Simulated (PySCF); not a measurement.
PySCF input file for C₄H₇BO, SMILES B1(C=C(C1)C)O, TDDFT-PBE/def2-SVPD. Geometry: PBE0-D3(BJ)/def2-SVP. This is a generated structure with no PubChem entry under its InChIKey; it may be hypothetical. One conformer was computed; it need not be the lowest.

```python
import numpy as np
from pyscf import gto, scf, dft, tdscf

mol = gto.M(
    atom='''
    C     0.06567446   -2.38766960    0.00000000
    C     0.07595992   -0.90240498   -0.00000000
    C     1.09120817    0.00317040    0.00000000
    B     0.01901317    1.12435212   -0.00000000
    O    -0.02687844    2.47291312    0.00000000
    C    -1.14103024    0.01796414   -0.00000000
    H    -0.48060668   -2.76301309   -0.88181337
    H    -0.48060669   -2.76301309    0.88181336
    H     1.07873410   -2.81413416    0.00000000
    H     2.16730764   -0.19136055   -0.00000000
    H     0.84986538    2.87117950    0.00000000
    H    -1.78280297   -0.06554197   -0.89423028
    H    -1.78280297   -0.06554197    0.89423028
    ''',
    basis='def2-SVPD',
    charge=0,
    spin=0,
    symmetry=True,
    max_memory=1600,
    verbose=4,
)
mf = dft.RKS(mol, xc='pbe').density_fit(auxbasis='def2-universal-jkfit')
mf.grids.level = 3
mf.conv_tol = 1e-9
mf.max_cycle = 100
mf.kernel()
mf.grids = dft.Grids(mol).set(level=1).build(with_non0tab=True)  # coarser grid for the response kernel
td = tdscf.TDDFT(mf)
td.singlet = True
td.nstates = 10
td.conv_tol = 1e-4
td.positive_eig_threshold = 1e-6
td.kernel(x0=td.get_init_guess(mf, 15))
td.analyze()
tt = tdscf.TDA(mf)
tt.singlet = False
tt.nstates = 4
tt.conv_tol = 1e-4
tt.positive_eig_threshold = 1e-6
tt.kernel(x0=tt.get_init_guess(mf, 9))
tt.analyze(verbose=3)
```

Log of the run:

```
PySCF version 2.14.0

[INPUT] verbose = 4
[INPUT] num. atoms = 13
[INPUT] num. electrons = 44
[INPUT] charge = 0
[INPUT] spin (= nelec alpha-beta = 2S) = 0
[INPUT] symmetry True subgroup None
[INPUT] Mole.unit = angstrom
[INPUT] Symbol           X                Y                Z      unit          X                Y                Z       unit  Magmom
[INPUT]  1 C      0.065674460000  -2.387669600000   0.000000000000 AA    0.124106742779  -4.512041619950   0.000000000000 Bohr   0.0
[INPUT]  2 C      0.075959920000  -0.902404980000   0.000000000000 AA    0.143543445244  -1.705298265644   0.000000000000 Bohr   0.0
[INPUT]  3 C      1.091208170000   0.003170400000   0.000000000000 AA    2.062084586188   0.005991187705   0.000000000000 Bohr   0.0
[INPUT]  4 B      0.019013170000   1.124352120000   0.000000000000 AA    0.035929684060   2.124717574374   0.000000000000 Bohr   0.0
[INPUT]  5 O     -0.026878440000   2.472913120000   0.000000000000 AA   -0.050792890256   4.673128526644   0.000000000000 Bohr   0.0
[INPUT]  6 C     -1.141030240000   0.017964140000   0.000000000000 AA   -2.156234653447   0.033947304663   0.000000000000 Bohr   0.0
[INPUT]  7 H     -0.480606680000  -2.763013090000  -0.881813370000 AA   -0.908214998836  -5.221338018688  -1.666385762280 Bohr   0.0
[INPUT]  8 H     -0.480606690000  -2.763013090000   0.881813360000 AA   -0.908215017734  -5.221338018688   1.666385743382 Bohr   0.0
[INPUT]  9 H      1.078734100000  -2.814134160000   0.000000000000 AA    2.038512010229  -5.317942840183   0.000000000000 Bohr   0.0
[INPUT] 10 H      2.167307640000  -0.191360550000   0.000000000000 AA    4.095617867277  -0.361619030546   0.000000000000 Bohr   0.0
[INPUT] 11 H      0.849865380000   2.871179500000   0.000000000000 AA    1.606012810949   5.425742909466   0.000000000000 Bohr   0.0
[INPUT] 12 H     -1.782802970000  -0.065541970000  -0.894230280000 AA   -3.369009347361  -0.123856372964  -1.689850321493 Bohr   0.0
[INPUT] 13 H     -1.782802970000  -0.065541970000   0.894230280000 AA   -3.369009347361  -0.123856372964   1.689850321493 Bohr   0.0

nuclear repulsion = 204.455689353547
point group symmetry = Cs
symmetry origin: [ 6.05576195e-17 -4.29483310e-10 -4.29483212e-10]
symmetry axis x: [ 1.00000000e+00  2.43561180e-10 -1.58757849e-10]
symmetry axis y: [ 2.43561180e-10 -1.00000000e+00 -2.25259307e-10]
symmetry axis z: [ 1.58757849e-10 -2.25259251e-10  1.00000000e+00]
num. orbitals of irrep A' = 120
num. orbitals of irrep A" = 59
number of shells = 77
number of NR pGTOs = 253
number of NR cGTOs = 179
basis = def2-SVPD
ecp = {}


******** <class 'pyscf.df.df_jk.DFSymAdaptedRKS'> ********
method = DFSymAdaptedRKS
initial guess = minao
damping factor = 0
level_shift factor = 0
DIIS = <class 'pyscf.scf.diis.CDIIS'>
diis_start_cycle = 1
diis_space = 8
diis_damp = 0
SCF conv_tol = 1e-09
SCF conv_tol_grad = None
SCF max_cycles = 100
direct_scf = False
XC library pyscf.dft.libxc version 7.1.2
    S. Lehtola, C. Steigemann, M. J. T. Oliveira, and M. A. L. Marques,  SoftwareX 7, 1–5 (2018)
XC functionals = pbe
    J. P. Perdew, K. Burke, and M. Ernzerhof,  Phys. Rev. Lett. 77, 3865 (1996)
    J. P. Perdew, K. Burke, and M. Ernzerhof,  Phys. Rev. Lett. 78, 1396 (1997)
    J. P. Perdew, K. Burke, and M. Ernzerhof,  Phys. Rev. Lett. 77, 3865 (1996)
    J. P. Perdew, K. Burke, and M. Ernzerhof,  Phys. Rev. Lett. 78, 1396 (1997)
radial grids:
    Treutler-Ahlrichs [JCP 102, 346 (1995); DOI:10.1063/1.469408] (M4) radial grids

becke partition: Becke, JCP 88, 2547 (1988); DOI:10.1063/1.454033
pruning grids: <function nwchem_prune>
grids dens level: 3
symmetrized grids: True
atomic radii adjust function: <function treutler_atomic_radii_adjust>
small_rho_cutoff = 0
Freeze 0 electrons in irreps []
    44 free electrons in irreps A' A"
Set gradient conv threshold to 3.16228e-05
Initial guess from minao.
tot grids = 153256
init E= -256.675357725653
HOMO (A") = -0.314773676588576  LUMO (A") = -0.126510716662434  gap/eV = 5.12290
cycle= 1 E= -256.067767739799  delta_E= 0.608  |g|= 0.827  |ddm|= 5.91
HOMO (A') = -0.111415439881783  LUMO (A') = 0.0111585454779393  gap/eV = 3.33541
cycle= 2 E= -255.652077979149  delta_E= 0.416  |g|=  1.6  |ddm|=  2.8
HOMO (A") = -0.211504016256763  LUMO (A") = -0.0401629822981548  gap/eV = 4.66243
cycle= 3 E= -256.205557156741  delta_E= -0.553  |g|= 0.289  |ddm|= 1.88
HOMO (A") = -0.235518465455209  LUMO (A") = -0.0600188040899858  gap/eV = 4.77559
cycle= 4 E= -256.225526736645  delta_E= -0.02  |g|= 0.064  |ddm|= 0.441
HOMO (A") = -0.229664516028499  LUMO (A") = -0.0527229090743739  gap/eV = 4.81483
cycle= 5 E= -256.226044283212  delta_E= -0.000518  |g|= 0.0495  |ddm|= 0.171
HOMO (A") = -0.229115276691798  LUMO (A") = -0.0536693112657305  gap/eV = 4.77413
cycle= 6 E= -256.226631590995  delta_E= -0.000587  |g|= 0.00999  |ddm|= 0.0709
HOMO (A") = -0.229583956681569  LUMO (A") = -0.0539412436213858  gap/eV = 4.77948
cycle= 7 E= -256.226659940479  delta_E= -2.83e-05  |g|= 0.00323  |ddm|= 0.0198
HOMO (A") = -0.229355564899443  LUMO (A") = -0.0537932703701078  gap/eV = 4.77729
cycle= 8 E= -256.226662511559  delta_E= -2.57e-06  |g|= 0.000611  |ddm|= 0.00499
HOMO (A") = -0.229400027879896  LUMO (A") = -0.0538293172560475  gap/eV = 4.77752
cycle= 9 E= -256.226662597404  delta_E= -8.58e-08  |g|= 0.000113  |ddm|= 0.00129
HOMO (A") = -0.229400431654089  LUMO (A") = -0.0538265184052277  gap/eV = 4.77761
cycle= 10 E= -256.226662599817  delta_E= -2.41e-09  |g|= 5.65e-05  |ddm|= 0.000277
HOMO (A") = -0.229405206673682  LUMO (A") = -0.0538321732316164  gap/eV = 4.77759
cycle= 11 E= -256.226662600564  delta_E= -7.48e-10  |g|= 2.12e-05  |ddm|= 0.00014
HOMO (A") = -0.229400431238589  LUMO (A") = -0.053828167395284  gap/eV = 4.77756
Extra cycle  E= -256.226662600381  delta_E= 1.83e-10  |g|= 3.36e-05  |ddm|= 0.000104
converged SCF energy = -256.226662600381
tot grids = 48384
Overwritten attributes  positive_eig_threshold  of <class 'pyscf.tdscf.rks.CasidaTDDFT'>


******** <class 'pyscf.tdscf.rks.CasidaTDDFT'> for <class 'pyscf.df.df_jk.DFSymAdaptedRKS'> ********
nstates = 10 singlet
deg_eia_thresh = 1.000e-03
wfnsym = None
conv_tol = 0.0001
eigh lindep = 1e-12
eigh level_shift = 0
eigh max_cycle = 100


Excitation energies (eV)
[5.343523   5.73615483 5.85269788 6.09608668 6.33415158 6.50843691
 6.88265334 6.97403333 6.99409036 7.37529898]

** Singlet excitation energies and oscillator strengths **
Excited State   1:   A"      5.34352 eV    232.03 nm  f=0.0001
      21 -> 23       -0.70400
Excited State   2:   A'      5.73615 eV    216.15 nm  f=0.1430
      22 -> 23       -0.67396
      22 -> 26       -0.13201
Excited State   3:   A"      5.85270 eV    211.84 nm  f=0.0002
      22 -> 24        0.70555
Excited State   4:   A"      6.09609 eV    203.38 nm  f=0.0013
      20 -> 23        0.69933
Excited State   5:   A'      6.33415 eV    195.74 nm  f=0.0184
      21 -> 24        0.70352
Excited State   6:   A"      6.50844 eV    190.50 nm  f=0.0013
      22 -> 25       -0.70648
Excited State   7:   A"      6.88265 eV    180.14 nm  f=0.0004
      19 -> 23       -0.70441
Excited State   8:   A'      6.97403 eV    177.78 nm  f=0.0011
      21 -> 25       -0.70511
Excited State   9:   A'      6.99409 eV    177.27 nm  f=0.0608
      18 -> 23       -0.11704
      20 -> 24       -0.69398
Excited State  10:   A"      7.37530 eV    168.11 nm  f=0.0046
      22 -> 27       -0.70645

** Transition electric dipole moments (AU) **
state          X           Y           Z        Dip. S.      Osc.
  1        -0.0000     -0.0000      0.0292      0.0009      0.0001
  2         0.3503      0.9460     -0.0000      1.0176      0.1430
  3         0.0000      0.0000      0.0364      0.0013      0.0002
  4         0.0000      0.0000      0.0931      0.0087      0.0013
  5         0.2718      0.2108     -0.0000      0.1183      0.0184
  6        -0.0000     -0.0000      0.0901      0.0081      0.0013
  7        -0.0000     -0.0000      0.0463      0.0021      0.0004
  8        -0.0775      0.0192      0.0000      0.0064      0.0011
  9        -0.0183      0.5953      0.0000      0.3547      0.0608
 10        -0.0000     -0.0000     -0.1596      0.0255      0.0046

** Transition velocity dipole moments (imaginary part, AU) **
state          X           Y           Z        Dip. S.      Osc.
  1        -0.0000      0.0000      0.0059      0.0000      0.0001
  2         0.0717      0.1947     -0.0000      0.0431      0.1362
  3        -0.0000     -0.0000      0.0141      0.0002      0.0006
  4        -0.0000      0.0000      0.0258      0.0007      0.0020
  5         0.0639      0.0493     -0.0000      0.0065      0.0187
  6         0.0000      0.0000      0.0171      0.0003      0.0008
  7         0.0000      0.0000      0.0106      0.0001      0.0003
  8        -0.0225      0.0042      0.0000      0.0005      0.0014
  9        -0.0070      0.1591      0.0000      0.0254      0.0658
 10         0.0000      0.0000     -0.0433      0.0019      0.0046

** Transition magnetic dipole moments (imaginary part, AU) **
state          X           Y           Z
  1         0.0569     -0.5106      0.0000
  2        -0.0000      0.0000     -0.9275
  3         0.1306      0.3886      0.0000
  4        -0.6292     -0.2205      0.0000
  5        -0.0000      0.0000      0.7069
  6         0.4020     -0.3535     -0.0000
  7         0.3243     -0.9001     -0.0000
  8         0.0000      0.0000     -0.2629
  9        -0.0000      0.0000      0.0178
 10         0.0887      0.4411     -0.0000
Overwritten attributes  positive_eig_threshold  of <class 'pyscf.tdscf.rks.TDA'>


******** <class 'pyscf.tdscf.rks.TDA'> for <class 'pyscf.df.df_jk.DFSymAdaptedRKS'> ********
nstates = 4 triplet
deg_eia_thresh = 1.000e-03
wfnsym = None
conv_tol = 0.0001
eigh lindep = 1e-12
eigh level_shift = 0
eigh max_cycle = 100


Excitation energies (eV)
[4.0558299  5.02617637 5.57459047 5.79413559]

** Triplet excitation energies and oscillator strengths **
Excited State   1:   A'      4.05583 eV    305.69 nm  f=0.0000
Excited State   2:   A"      5.02618 eV    246.68 nm  f=0.0000
Excited State   3:   A"      5.57459 eV    222.41 nm  f=0.0000
Excited State   4:   A"      5.79414 eV    213.98 nm  f=0.0000
```

Self-consistency was reached.
